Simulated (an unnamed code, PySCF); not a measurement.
Gas-phase reaction (SMILES): CCC[SiH2]CC [ethyl(propyl)silane] + 3 C (CH4) + [SiH4] (SiH4) -> 3 CC (C2H6) [ethane] + 2 C[SiH3] [methylsilane]; bond separation energy.

Geometries: B3LYP-D3(BJ)/def2-TZVP minima from the unnamed code, one conformer each, not searched for the lowest. Cores are frozen in the correlated levels unless marked. Spin-orbit coupling is left out. Non-relativistic. Basis-set limits of correlation are two-point, X^-3; Hartree-Fock from the larger set. The bracket is a focal-point correction in the basis named. Thermal terms are rigid-rotor harmonic-oscillator values from B3LYP-D3(BJ) frequencies (unnamed code or PySCF) at 298.15 K and 1 atm. 1 Eh = 627.5095 kcal/mol.

```tsv
species	E, RI-MP2/CBS(cc-pV(T+d)Z,cc-pV(Q+d)Z)+[CCSD(T)-MP2]/cc-pV(T+d)Z (unnamed code) (Eh)	E, PBE-D3(BJ)/def2-TZVPD (unnamed code + dftd3) (Eh)	H - E (Eh)
CCC[SiH2]CC	-487.78540	-488.11238	0.18665
C (CH4)	-40.46125	-40.46420	0.04840
CC (C2H6)	-79.71807	-79.73427	0.07887
C[SiH3]	-330.73641	-331.01138	0.06602
[SiH4] (SiH4)	-291.46100	-291.72290	0.03520
```

### Question
Work out ΔE and ΔH at 298.15 K at the first level, then ΔH at the second.

### Answer

1. ΔE = [3×(-79.71807) + 2×(-330.73641)] - [(-487.78540) + 3×(-40.46125) + (-291.46100)] = 0.00312 Eh = 2.0 kcal/mol at RI-MP2/CBS(cc-pV(T+d)Z,cc-pV(Q+d)Z)+[CCSD(T)-MP2]/cc-pV(T+d)Z.
2. The terms H - E add up to 0.00160 Eh, so ΔH = (0.00312 + (0.00160))×627.5095 = 3.0 kcal/mol.
3. At PBE-D3(BJ)/def2-TZVPD the same steps give ΔE = 1.4 and ΔH = 2.5 kcal/mol, a shift of -0.5 from the first level.
4. These values are not checked against measurement here, since the tables used lack a sound gas-phase enthalpy of formation for at least one species.
